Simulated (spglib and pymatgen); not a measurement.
Space group Cmc2₁ (No. 36); a = 11.5477 Å, b = 7.7185 Å, c = 6.4836 Å, α = 90.00°, β = 90.00°, γ = 90.00°

| atom | site | symmetry | x | y | z |
|---|---|---|---|---|---|
| Cs | 8b | 1 | 0.3345 | 0.1427 | 0.2577 |
| Ce | 4a | m.. | 0.0000 | 0.0925 | 0.2368 |
| O | 8b | 1 | 0.1208 | 0.0117 | 0.4940 |
| O | 4a | m.. | 0.0000 | 0.3533 | 0.1920 |

Problem. Generate every atomic position in the conventional cell.

Solution. 24 atoms, in fractional coordinates:

| atom | x | y | z |
|---|---|---|---|
| Cs | 0.1655 | 0.3573 | 0.7577 |
| Cs | 0.1655 | 0.6427 | 0.2577 |
| Cs | 0.3345 | 0.1427 | 0.2577 |
| Cs | 0.3345 | 0.8573 | 0.7577 |
| Cs | 0.6655 | 0.1427 | 0.2577 |
| Cs | 0.6655 | 0.8573 | 0.7577 |
| Cs | 0.8345 | 0.3573 | 0.7577 |
| Cs | 0.8345 | 0.6427 | 0.2577 |
| Ce | 0.0000 | 0.0925 | 0.2368 |
| Ce | 0.0000 | 0.9075 | 0.7368 |
| Ce | 0.5000 | 0.4075 | 0.7368 |
| Ce | 0.5000 | 0.5925 | 0.2368 |
| O | 0.1208 | 0.0117 | 0.4940 |
| O | 0.1208 | 0.9883 | 0.9940 |
| O | 0.3792 | 0.4883 | 0.9940 |
| O | 0.3792 | 0.5117 | 0.4940 |
| O | 0.6208 | 0.4883 | 0.9940 |
| O | 0.6208 | 0.5117 | 0.4940 |
| O | 0.8792 | 0.0117 | 0.4940 |
| O | 0.8792 | 0.9883 | 0.9940 |
| O | 0.0000 | 0.3533 | 0.1920 |
| O | 0.0000 | 0.6467 | 0.6920 |
| O | 0.5000 | 0.1467 | 0.6920 |
| O | 0.5000 | 0.8533 | 0.1920 |

Structure: Materials Project mp-768223, relaxed with DFT. Worked out with spglib and pymatgen to 0.01 Å.
